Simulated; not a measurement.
**Conductance against length: trans-(CH=CH)1 chain with nitrile ends, between Au (111) faces with adatoms, and longer members**

Aim: the decay constant of the conductance with molecular length.

Main program and level: unnamed code; DFT PBE, plane waves, PAW; relaxation of a junction, electrodes held but for their tips, in the first sound run; inputs show where later runs differ.

## Step 1: Starting point

The cell holds 55 atoms: 47 Au, 2 N, 4 C and 2 H. Cell: a = 8.825 Å, b = 8.825 Å, c = 24.417 Å, α = 90.0°, β = 90.0°, γ = 60.0°. Electrodes: Au (111) 3x3 face with an adatom; the apex atoms were set 10.343 Å apart; the free molecule is N#C/C=C/C#N. Regions: lower lead, 28 atoms (28 Au); bridge, 8 atoms (2 N, 4 C and 2 H); upper lead, 19 atoms (19 Au). The structure is stacked along c, and the current runs across the ab planes.

## Step 2: Relaxation of the scattering region, 55 atoms, molecule oligoene 1, nitrile ends, units 1

The bridge and the electrodes' tips relax, while 45 atoms stay at the lead's spacing, so that the ends still repeat as a lead.

input.yaml

```yaml
crystal:
  lattice:
    - [8.8246926292, 0.0, 0.0]
    - [4.4123463146, 7.6424079975, 0.0]
    - [0.0, 0.0, 24.4174873031]
  atoms:
    - { symbol: Au, position: [0.833333333, 0.833333333, 0.0] }
    - { symbol: Au, position: [0.833333333, 0.166666667, 0.0] }
    - { symbol: Au, position: [0.833333333, 0.5, 0.0] }
    - { symbol: Au, position: [0.166666667, 0.833333333, 0.0] }
    - { symbol: Au, position: [0.166666667, 0.166666667, 0.0] }
    - { symbol: Au, position: [0.166666667, 0.5, 0.0] }
    - { symbol: Au, position: [0.5, 0.833333333, 0.0] }
    - { symbol: Au, position: [0.5, 0.166666667, 0.0] }
    - { symbol: Au, position: [0.5, 0.5, 0.0] }
    - { symbol: Au, position: [0.944444444, 0.944444444, 0.098362992] }
    - { symbol: Au, position: [0.944444444, 0.277777778, 0.098362992] }
    - { symbol: Au, position: [0.944444444, 0.611111111, 0.098362992] }
    - { symbol: Au, position: [0.277777778, 0.944444444, 0.098362992] }
    - { symbol: Au, position: [0.277777778, 0.277777778, 0.098362992] }
    - { symbol: Au, position: [0.277777778, 0.611111111, 0.098362992] }
    - { symbol: Au, position: [0.611111111, 0.944444444, 0.098362992] }
    - { symbol: Au, position: [0.611111111, 0.277777778, 0.098362992] }
    - { symbol: Au, position: [0.611111111, 0.611111111, 0.098362992] }
    - { symbol: Au, position: [0.055555556, 0.055555556, 0.196725985] }
    - { symbol: Au, position: [0.055555556, 0.388888889, 0.196725985] }
    - { symbol: Au, position: [0.055555556, 0.722222222, 0.196725985] }
    - { symbol: Au, position: [0.388888889, 0.055555556, 0.196725985] }
    - { symbol: Au, position: [0.388888889, 0.388888889, 0.196725985] }
    - { symbol: Au, position: [0.388888889, 0.722222222, 0.196725985] }
    - { symbol: Au, position: [0.722222222, 0.055555556, 0.196725985] }
    - { symbol: Au, position: [0.722222222, 0.388888889, 0.196725985] }
    - { symbol: Au, position: [0.722222222, 0.722222222, 0.196725985] }
    - { symbol: Au, position: [0.5, 0.5, 0.288203568] }
    - { symbol: "N", position: [0.471434795, 0.50000001, 0.378323758] }
    - { symbol: C, position: [0.456489064, 0.500000014, 0.425475952] }
    - { symbol: C, position: [0.43979921, 0.500000015, 0.483282281] }
    - { symbol: C, position: [0.560200705, 0.500000014, 0.516717716] }
    - { symbol: C, position: [0.543510865, 0.500000008, 0.574524045] }
    - { symbol: "N", position: [0.528565159, 0.500000005, 0.62167624] }
    - { symbol: H, position: [0.324967263, 0.500000017, 0.49923216] }
    - { symbol: H, position: [0.675032645, 0.50000002, 0.500767834] }
    - { symbol: Au, position: [0.5, 0.5, 0.711796432] }
    - { symbol: Au, position: [0.277777778, 0.277777778, 0.803274015] }
    - { symbol: Au, position: [0.277777778, 0.611111111, 0.803274015] }
    - { symbol: Au, position: [0.277777778, 0.944444444, 0.803274015] }
    - { symbol: Au, position: [0.611111111, 0.277777778, 0.803274015] }
    - { symbol: Au, position: [0.611111111, 0.611111111, 0.803274015] }
    - { symbol: Au, position: [0.611111111, 0.944444444, 0.803274015] }
    - { symbol: Au, position: [0.944444444, 0.277777778, 0.803274015] }
    - { symbol: Au, position: [0.944444444, 0.611111111, 0.803274015] }
    - { symbol: Au, position: [0.944444444, 0.944444444, 0.803274015] }
    - { symbol: Au, position: [0.388888889, 0.388888889, 0.901637008] }
    - { symbol: Au, position: [0.388888889, 0.722222222, 0.901637008] }
    - { symbol: Au, position: [0.388888889, 0.055555556, 0.901637008] }
    - { symbol: Au, position: [0.722222222, 0.388888889, 0.901637008] }
    - { symbol: Au, position: [0.722222222, 0.722222222, 0.901637008] }
    - { symbol: Au, position: [0.722222222, 0.055555556, 0.901637008] }
    - { symbol: Au, position: [0.055555556, 0.388888889, 0.901637008] }
    - { symbol: Au, position: [0.055555556, 0.722222222, 0.901637008] }
    - { symbol: Au, position: [0.055555556, 0.055555556, 0.901637008] }
kpoints:
  mp_grid: { grid: [2, 2, 1] }
scf:
  occupations: { method: fermi_dirac, width: 0.1 }
hamiltonian:
  xc: pbe
relax:
  constraints:
    - { sites: [0, 1, 2, 3, 4, 5, 6, 7, 8, 9, 10, 11, 12, 13, 14, 15, 16, 17, 18, 19, 20, 21, 22, 23, 24, 25, 26, 37, 38, 39, 40, 41, 42, 43, 44, 45, 46, 47, 48, 49, 50, 51, 52, 53, 54] }
  f_tol: 0.05
  max_steps: 35
```

Run with:

```bash
$ dft run input.yaml --threads 16 --pin off --max-ram 61440MiB --backend cuda --events-out ev --progress --plain --runs-dir out --max-vram 78GiB
```

Numbers of over 12 decimals in the logs are rounded to 6 here.

Output:

```text
Engine: dft, aarch64-unknown-linux-gnu
Pseudopotentials: kind: paw
Pseudopotential: Au, paw, valence charge 19, recommended cutoff 420 eV (normal), Au.paw
Pseudopotential: N, paw, valence charge 5, recommended cutoff 420 eV (normal), N.paw
Pseudopotential: C, paw, valence charge 4, recommended cutoff 420 eV (normal), C.paw
Pseudopotential: H, paw, valence charge 1, recommended cutoff 420 eV (normal), H.paw
Functional definition: PBE
  parameter kappa = 0.804
  parameter beta = 0.066725
  exchange = pbe_x(kappa = kappa, mu = beta*pi^2/3)
  correlation = pbe_c(beta = beta)
[...]
Crystal: 55 atoms, lattice volume = 1646.762 Å³
Basis set: ecut = 420 eV, 32151 PW (Γ), exchange–correlation on 120×120×360 points (8 copies of the dense FFT grid, shifted against one another)
Bands: 553, of which v1, the nominal top of the filled ones, is band 461 counted from 1 (460 counted from 0)
Symmetry: 2 space group operations
Space group: P-1 (ITA 2), of the structure as read, at distance tolerance 1.2e-4 Å
k-points: 4
Non-local potential: Au, projectors of the file, l = 0: 3, l = 1: 2, l = 2: 2, l = 3: 1
Non-local potential: N, projectors of the file, l = 0: 2, l = 1: 2, l = 2: 1
Non-local potential: C, projectors of the file, l = 0: 2, l = 1: 2, l = 2: 1
Non-local potential: H, projectors of the file, l = 0: 2, l = 1: 1
PAW form: soft (Blöchl's): semilocal exchange-correlation on the pseudo side does not see the compensation charge
PAW one-centre angular grid: Au, 590 points (default); XC on 64 Gauss nodes
PAW one-centre angular grid: N, 110 points (default); XC on 64 Gauss nodes
PAW one-centre angular grid: C, 110 points (default); XC on 64 Gauss nodes
PAW one-centre angular grid: H, 110 points (default); XC on 64 Gauss nodes
Initial density: superposition of atomic densities (neutral atoms: chi_scale 0, normalization atom), corrected by the library's trained network
Initial wavefunctions: pseudopotential atomic-orbital guess
[...]
Functional: x = pbe(κ = 0.804, μ = 0.219515), c = pbe(β = 0.066725)
SCF iter   1: F=—  HF=-619811.505478 eV  |F-HF|=—  |Δ(HF+E_count)|=         —  Δρ=4.48e-3  dr2=1.97e0  ethr=1.77e-3  ⟨swp⟩=6.0  Hψ=8378  notcnv=0  defer=119
preconditioner: auto → LDOS  [metal: Δε(μ)=0.036 eV  Ē_g=8.814 eV  σ=0.100 eV  W_gap=0.09  n_scr=426 (ndim 8)  ℏωp=21.4 eV  f_vac=0.411  D(μ)=33.08/eV (n_scr^D=188)  β→1.0]
SCF iter   2: F=—  HF=-619813.853988 eV  |F-HF|=—  |Δ(HF+E_count)|=    2.35e0  Δρ=1.47e-2  dr2=2.43e1  ethr=2.14e-4  ⟨swp⟩=3.0  Hψ=3797  notcnv=0  defer=254  recentre
[...]
SCF iter  10: F=-619811.187690 eV  HF=-619811.187746 eV  |F-HF|=5.60e-5  |Δ(HF+E_count)|=   2.09e-6  Δρ=2.53e-5  dr2=5.99e-5  ethr=6.79e-9  ⟨swp⟩=2.0  Hψ=5882  notcnv=0
SCF 1 converged in 10 iterations: F = -619811.187690 eV  dr2 = 5.99e-5
  greatest PAW one-centre occupation: 1.000 electrons in one spin orbital (limit 2), on the Au atom at site 38 (counted from 0), in its partial waves of l = 0
relax step   1: F+E_penalty+E_count = -619811.18768969 eV  Δ(F+E_penalty+E_count) = +0.000e0 eV  max|allowed force component| = 1.781e0 eV/Å  Δτ_max = 0.0000 Å  (10 SCF iters, dr2 threshold 6.25e-5 eV, accepted)
[...]
iter 1 solved again at ethr=7.42e-5 eV; its pass at ethr=3.10e-3 eV (dr2=6.83e-1 eV) is discarded
SCF iter   1: F=—  HF=-619811.337032 eV  |F-HF|=—  |Δ(HF+E_count)|=         —  Δρ=5.18e-3  dr2=7.38e-1  ethr=7.42e-5  ⟨swp⟩=2.0  Hψ=7080  notcnv=0  defer=220
preconditioner: auto → LDOS  [metal: Δε(μ)=0.125 eV  Ē_g=8.720 eV  σ=0.100 eV  W_gap=0.28  n_scr=426 (ndim 8)  ℏωp=21.4 eV  f_vac=0.411  D(μ)=33.41/eV (n_scr^D=188)  β→1.0]
SCF iter   2: F=—  HF=-619811.285242 eV  |F-HF|=—  |Δ(HF+E_count)|=   5.18e-2  Δρ=1.70e-3  dr2=7.90e-2  ethr=7.42e-5  ⟨swp⟩=2.0  Hψ=3148  notcnv=0  defer=220
[...]
SCF iter   6: F=-619811.293672 eV  HF=-619811.293677 eV  |F-HF|=4.52e-6  |Δ(HF+E_count)|=   7.02e-5  Δρ=1.51e-5  dr2=8.01e-6  ethr=4.80e-9  ⟨swp⟩=3.0  Hψ=5132  notcnv=0
SCF 2 converged in 6 iterations: F = -619811.293672 eV  dr2 = 8.01e-6
relax step   2: F+E_penalty+E_count = -619811.29367211 eV  Δ(F+E_penalty+E_count) = -1.060e-1 eV  max|allowed force component| = 9.152e-1 eV/Å  Δτ_max = 0.0829 Å  (6 SCF iters, dr2 threshold 1.00e-4 eV, accepted)
[...]
SCF 3 converged in 6 iterations: F = -619811.334900 eV  dr2 = 2.57e-5
[...]
relax step   3: F+E_penalty+E_count = -619811.33489962 eV  Δ(F+E_penalty+E_count) = -4.123e-2 eV  max|allowed force component| = 3.575e-1 eV/Å  Δτ_max = 0.1183 Å  (6 SCF iters, dr2 threshold 5.23e-5 eV, accepted)
[...]
relax step   4: F+E_penalty+E_count = -619811.34666963 eV  Δ(F+E_penalty+E_count) = -1.177e-2 eV  max|allowed force component| = 1.416e-1 eV/Å  Δτ_max = 0.0272 Å  (4 SCF iters, dr2 threshold 1.95e-5 eV, accepted)
[...]
relax step   5: F+E_penalty+E_count = -619811.34355371 eV  Δ(F+E_penalty+E_count) = +3.116e-3 eV  max|allowed force component| = 2.475e-1 eV/Å  Δτ_max = 0.0224 Å  (5 SCF iters, dr2 threshold 3.06e-6 eV, rejected (line search))
[...]
SCF 6 converged in 7 iterations: F = -619811.349673 eV  dr2 = 3.40e-8
relax step   6: F+E_penalty+E_count = -619811.34967295 eV  Δ(F+E_penalty+E_count) = -3.003e-3 eV  max|allowed force component| = 4.750e-2 eV/Å  Δτ_max = 0.0109 Å  (7 SCF iters, accepted)
SCF converged after 7 iterations
[...]
atom  51  Au    -0.09109263    -0.05015189     0.15389544
  atom  52  Au     0.00020102     0.11003402     0.14944025
  atom  53  Au     0.00035178    -0.02171459     0.22419386
  atom  54  Au     0.09133147    -0.05014715     0.15384961
  atom  55  Au     0.01639264     0.00774623     0.22494881
  max |Σ_I F_I| component: 8.33e-17 eV/Å
--- Relaxed structure (6 steps of the walk, 5 accepted, 0 SCFs on fresh bases) ---
  F+E_penalty+E_count = -619811.34967295 eV   max|allowed force component| = 4.750e-2 eV/Å
  atoms:
    - { symbol: Au, position: [0.833333333, 0.833333, 2.838638417114731e-17] }
    - { symbol: Au, position: [0.833333, 0.166667, 2.838638417114731e-17] }
    - { symbol: Au, position: [0.833333, 0.500000, 2.838638417114731e-17] }
    - { symbol: Au, position: [0.166666667, 0.833333, 2.838638417114731e-17] }
    - { symbol: Au, position: [0.166667, 0.166667, 2.838638417114731e-17] }
    - { symbol: Au, position: [0.166667, 0.500000, 2.838638417114731e-17] }
    - { symbol: Au, position: [0.500000, 0.833333, 2.838638417114731e-17] }
    - { symbol: Au, position: [0.5, 0.166667, 2.838638417114731e-17] }
    - { symbol: Au, position: [0.500000, 0.500000, 2.838638417114731e-17] }
    - { symbol: Au, position: [0.944444444, 0.944444, 0.098363] }
    - { symbol: Au, position: [0.944444, 0.277777778, 0.098363] }
    - { symbol: Au, position: [0.944444, 0.611111111, 0.098363] }
    - { symbol: Au, position: [0.277778, 0.944444, 0.098363] }
    - { symbol: Au, position: [0.277778, 0.277777778, 0.098363] }
    - { symbol: Au, position: [0.277778, 0.611111111, 0.098363] }
    - { symbol: Au, position: [0.611111, 0.944444, 0.098363] }
    - { symbol: Au, position: [0.611111, 0.277777778, 0.098363] }
    - { symbol: Au, position: [0.611111111, 0.611111111, 0.098363] }
    - { symbol: Au, position: [0.055556, 0.055556, 0.196726] }
    - { symbol: Au, position: [0.055556, 0.388889, 0.196726] }
    - { symbol: Au, position: [0.055556, 0.722222222, 0.196726] }
    - { symbol: Au, position: [0.388889, 0.055556, 0.196726] }
    - { symbol: Au, position: [0.388889, 0.388889, 0.196726] }
    - { symbol: Au, position: [0.388889, 0.722222222, 0.196726] }
    - { symbol: Au, position: [0.722222222, 0.055556, 0.196726] }
    - { symbol: Au, position: [0.722222, 0.388889, 0.196726] }
    - { symbol: Au, position: [0.722222, 0.722222222, 0.196726] }
    - { symbol: Au, position: [0.498672, 0.503572, 0.288325] }
    - { symbol: N, position: [0.492834, 0.500721, 0.375499] }
    - { symbol: C, position: [0.475099, 0.499859, 0.423217] }
    - { symbol: C, position: [0.445641, 0.498846, 0.479691] }
    - { symbol: C, position: [0.554359, 0.501154, 0.520309] }
    - { symbol: C, position: [0.524901, 0.500141, 0.576783] }
    - { symbol: N, position: [0.507166, 0.499279, 0.624501] }
    - { symbol: H, position: [0.327287, 0.495966, 0.490826] }
    - { symbol: H, position: [0.672713, 0.504034, 0.509174] }
    - { symbol: Au, position: [0.501328, 0.496428, 0.711675] }
    - { symbol: Au, position: [0.277778, 0.277777778, 0.803274015] }
    - { symbol: Au, position: [0.277778, 0.611111111, 0.803274015] }
    - { symbol: Au, position: [0.277778, 0.944444, 0.803274015] }
    - { symbol: Au, position: [0.611111, 0.277777778, 0.803274015] }
    - { symbol: Au, position: [0.611111111, 0.611111111, 0.803274015] }
    - { symbol: Au, position: [0.611111, 0.944444, 0.803274015] }
    - { symbol: Au, position: [0.944444, 0.277777778, 0.803274015] }
    - { symbol: Au, position: [0.944444, 0.611111111, 0.803274015] }
    - { symbol: Au, position: [0.944444444, 0.944444, 0.803274015] }
    - { symbol: Au, position: [0.388889, 0.388889, 0.901637008] }
    - { symbol: Au, position: [0.388889, 0.722222222, 0.901637008] }
    - { symbol: Au, position: [0.388889, 0.055556, 0.901637008] }
    - { symbol: Au, position: [0.722222, 0.388889, 0.901637008] }
    - { symbol: Au, position: [0.722222, 0.722222222, 0.901637008] }
    - { symbol: Au, position: [0.722222222, 0.055556, 0.901637008] }
    - { symbol: Au, position: [0.055556, 0.388889, 0.901637008] }
    - { symbol: Au, position: [0.055556, 0.722222222, 0.901637008] }
    - { symbol: Au, position: [0.055556, 0.055556, 0.901637008] }
```

Wall time 9.9 s (1 × NVIDIA GB200 with 16 threads of Arm Neoverse V2, shared host); peak memory 1.7 GiB; 28 s of CPU time.

This run has no spin polarisation although its electron count is odd.

Step by step:

```
step  energy less that of the first step (eV)  largest force component (eV/Å)
   1                                   0.0000                          1.7807
   2                                  -0.1060                          0.9152
   3                                  -0.1472                          0.3575
   4                                  -0.1590                          0.1416
   5                                  -0.1559                          0.2475
   6                                  -0.1620                          0.0475
```

Relaxation step 5 was tried and not accepted.

Forces are held to the 2 operations that the run works with; a distortion that breaks them can't arise in this run.

The atoms that moved most (Å):

```
atom      dx      dy      dz  length
 H36  -0.003   0.031   0.205   0.208
 H35   0.003  -0.031  -0.205   0.208
 N29   0.192   0.006  -0.069   0.204
 N34  -0.192  -0.006   0.069   0.204
 C30   0.164  -0.001  -0.055   0.173
 C33  -0.164   0.001   0.055   0.173
 C31   0.046  -0.009  -0.088   0.100
 C32  -0.046   0.009   0.088   0.100
```

Numbers from this step:

| Item | Value |
| --- | --- |
| energy at zero smearing | -619810.8368 eV |

The largest force component on a free atom ends at 0.048 eV/Å, under the limit of 0.05. The apex atoms end 10.34 Å apart, and their nearest bridge atoms lie at 2.13 Å (Au–N) and 2.13 Å (Au–N).

(Part 1 of 6 ends here.)

[Logs are printed without paths, hosts, clocks, repeated set-up lines and the standing remarks that a program may print on its own settings, such as how far it seeks lower states.]

[Hosts, paths, dates, database ids (printed as entryN), source tags and the programs' standing remarks are cut or masked in the printed files.]
